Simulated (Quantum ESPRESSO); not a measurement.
**Quick settings and what they miss: Ta2H (P1, 3 atoms in the cell)**

Self-consistent single point.

```yaml
crystal:
  lattice:
    - [3.37244, 0.00000, 0.00000]
    - [0.00000, 3.37244, 0.00000]
    - [0.00000, 0.00000, 3.41011]
  atoms:
    - { symbol: Ta, position: [0.48526, 0.00275, 0.76304] }
    - { symbol: Ta, position: [0.00614, 0.49902, 0.24683] }
    - { symbol: H, position: [0.00860, 0.99823, 0.99012] }
```

Level of theory: PBEsol, GBRV 1.5 ultrasoft (PBESOL) pseudopotentials (plane waves; Quantum ESPRESSO).

Base settings: ecutwfc = 40 Ry; ecutrho = 320 Ry; occupations = smearing; smearing = fd; degauss = 0.0036749 Ry; potentials = {Ta: ta_pbesol_v1.uspp.F.UPF, H: h_pbesol_v1.4.uspp.F.UPF}; K_POINTS = automatic 9 9 9 0 0 0; conv_thr = 1e-10 Ry.

Tight run (finer mesh or higher cutoff; not a proven limit): ecutwfc: 40 Ry → 56 Ry; ecutrho: 320 Ry → 448 Ry; conv_thr: 1e-10 Ry → 7.3e-11 Ry; K_POINTS: automatic 9 9 9 0 0 0 → automatic 13 13 13 0 0 0. It gave Fermi level (on the code's own zero) 17.53 eV; pressure -2.71 GPa; largest force (vector length) 1.977 eV/Å.

Quick runs, as changes from the base:
- A: the base itself
- B: ecutwfc: 40 Ry → 24 Ry; ecutrho: 320 Ry → 192 Ry; conv_thr: 1e-10 Ry → 7.3e-05 Ry; pseudopotentials: {Ta: ta_pbesol_v1.uspp.F.UPF, H: h_pbesol_v1.4.uspp.F.UPF} → {Ta: ta_lda_v1.uspp.F.UPF, H: h_lda_v1.4.uspp.F.UPF}; K_POINTS: automatic 9 9 9 0 0 0 → automatic 6 6 6 1 1 1 [LDA (PZ)]
- C: ecutwfc: 40 Ry → 20 Ry; ecutrho: 320 Ry → 160 Ry; degauss: 0.0036749 Ry → 0.019992 Ry; conv_thr: 1e-10 Ry → 7.3e-06 Ry; K_POINTS: automatic 9 9 9 0 0 0 → automatic 2 2 2 0 0 0
- D: ecutwfc: 40 Ry → 28 Ry; ecutrho: 320 Ry → 224 Ry; smearing: fd → cold; degauss: 0.0036749 Ry → 0.0147 Ry; conv_thr: 1e-10 Ry → 7.3e-06 Ry; K_POINTS: automatic 9 9 9 0 0 0 → automatic 8 8 8 0 0 0
- E: conv_thr: 1e-10 Ry → 7.3e-06 Ry; K_POINTS: automatic 9 9 9 0 0 0 → automatic 4 4 4 0 0 0
- F: ecutwfc: 40 Ry → 32 Ry; ecutrho: 320 Ry → 256 Ry; smearing: fd → mp; degauss: 0.0036749 Ry → 0.036749 Ry; K_POINTS: automatic 9 9 9 0 0 0 → automatic 2 2 2 0 0 0

Energies are extrapolated to zero smearing width, which holds to low order in the width alone (under cold and Methfessel-Paxton smearing the free energy itself is taken).

Dashes: energy of B, another energy zero; pressure of B, C, D, E, not trusted under this conv_thr with d or f elements; time of B, C, E, F, under 30 s.

† marks runs with another functional, U, potentials or spin treatment: their distance from the tight run is not a convergence error alone.

The count of work is k-points × plane waves × bands × iterations; it is no time. Core times come from one kind of shared machine and are given to one figure; runs under 30 s give none.

The starting cell comes from a database of computed structures (which also holds hypothetical and non-ambient phases and stackings), without a prior relaxation at this level. Its atoms were displaced at random from the sites of space group no. 115. Spin polarisation is off. In the base run, with a pressure of about -4 GPa the cell is away from its equilibrium volume at this level. In the base run, forces exceed 1 eV/Å.

```
run  energy less tight (meV/atom)  pressure less tight (GPa)  largest miss in a force vector (eV/Å)  count of work / tight  core time / tight (rough)
---  ----------------------------  -------------------------  -------------------------------------  ---------------------  -------------------------
A                            28.0                      -1.63                                  0.031                   0.18                        0.2
B†                              –                          –                                  0.066                  0.013                          –
C                          1224.7                          –                                  0.560                0.00085                          –
D                            91.5                          –                                  0.031                  0.046                       0.08
E                            11.9                          –                                  0.147                  0.011                          –
F                           667.7                       5.31                                  0.962                 0.0033                          –
```

Among the runs at the tight run's level, the energy misses run from 11.9 to 1224.7 meV/atom.
